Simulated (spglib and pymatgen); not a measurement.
Sr3Sc(BO3)3 structure problem

This cell was written in a non-standard basis with a shifted origin.

```
CELL_PARAMETERS angstrom
     -4.20483    12.07119     6.48475
     -4.15398    -6.64606     5.02609
     -1.75169     4.93432     7.69879
ATOMIC_POSITIONS crystal
  B  0.57386 0.17539 0.05513
  B  0.81458 0.83453 0.07483
  B  0.07500 0.75553 0.22442
  B  0.23300 0.58396 0.31699
  B  0.31344 0.25439 0.90554
  B  0.15544 0.42596 0.81297
  O  0.90457 0.78184 0.86267
  O  0.48387 0.22808 0.26729
  O  0.35081 0.44647 0.47492
  O  0.36807 0.23447 0.97003
  O  0.03763 0.56345 0.65504
  O  0.29730 0.78139 0.94678
  O  0.90905 0.02820 0.90581
  O  0.52587 0.75771 0.92492
  O  0.02037 0.77545 0.15993
  O  0.92065 0.72335 0.55363
  O  0.86257 0.25221 0.20504
  O  0.12138 0.41700 0.39913
  O  0.47939 0.98172 0.22415
  O  0.64400 0.69343 0.44185
  O  0.74444 0.31649 0.68811
  O  0.09114 0.22853 0.18318
  O  0.26706 0.59292 0.73083
  O  0.46779 0.28657 0.57633
  Sc 0.19422 0.50496 0.06498
  Sc 0.69422 0.50496 0.06498
  Sr 0.42262 0.99371 0.99879
  Sr 0.74704 0.89557 0.86120
  Sr 0.64140 0.11435 0.26876
  Sr 0.44512 0.40682 0.07443
  Sr 0.94332 0.60310 0.05553
  Sr 0.96582 0.01621 0.13117
```

Q: Find the space group, the conventional cell and the occupied Wyckoff positions.

A: Trigonal, point group -3, Pearson symbol hR32; the primitive cell holds 32 atoms. Sites, in one of the equivalent choices of origin:

Space group R-3, hexagonal axes (No. 148); a = 12.1252 Å, b = 12.1252 Å, c = 9.2077 Å, α = 90.00°, β = 90.00°, γ = 120.00°

```csv
atom,site,symmetry,x,y,z
Sr,18f,1,0.2358,0.3735,0.0245
Sc,3a,-3.,0.0000,0.0000,0.0000
Sc,3b,-3.,0.0000,0.0000,0.5000
B,18f,1,0.0572,0.1934,0.2336
O,18f,1,0.1215,0.1550,0.1398
O,18f,1,0.0059,0.2646,0.1857
O,18f,1,0.0533,0.1651,0.3802
```

Structure: Materials Project mp-17562, relaxed with DFT. (spglib and pymatgen; tolerance 0.01 Å.)
